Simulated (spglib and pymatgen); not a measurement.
**Hf$_{4}$NiP in P4/mcc**

Space group P4/mcc (No. 124); a = b = 6.4255 Å, c = 5.2404 Å, α = β = γ = 90.00°

| atom | site | symmetry | x | y | z |
|---|---|---|---|---|---|
| Hf | 8m | m.. | 0.1576 | 0.3379 | 0.0000 |
| Ni | 2a | 422 | 0.0000 | 0.0000 | 0.2500 |
| P | 2c | 422 | 0.5000 | 0.5000 | 0.2500 |

In the conventional cell, repeated periodically, the Ni atom at (0.0000, 0.0000, 0.2500) of the first cell is removed; no atom relaxes.

Problem. What space group results, and how do the sites split?

Solution. Tetragonal, point group 422 (order 8, from 16), Pearson symbol tP11. (No energy is implied.) Sites in one of the equivalent settings:

Space group P422 (No. 89); a = 6.425 Å, b = 6.425 Å, c = 5.240 Å, α = 90.00°, β = 90.00°, γ = 90.00°

```json
[
 {"atom": "Hf", "site": "8p", "symmetry": "1", "x": "0.3379", "y": "0.1576", "z": "0.2500"},
 {"atom": "Ni", "site": "1b", "symmetry": "422", "x": "0.0000", "y": "0.0000", "z": "0.5000"},
 {"atom": "P", "site": "1c", "symmetry": "422", "x": "0.5000", "y": "0.5000", "z": "0.0000"},
 {"atom": "P", "site": "1d", "symmetry": "422", "x": "0.5000", "y": "0.5000", "z": "0.5000"}
]
```

Coordinates from mp-1102542 of the Materials Project (computed, not measured). By spglib and pymatgen, symprec 0.01 Å.
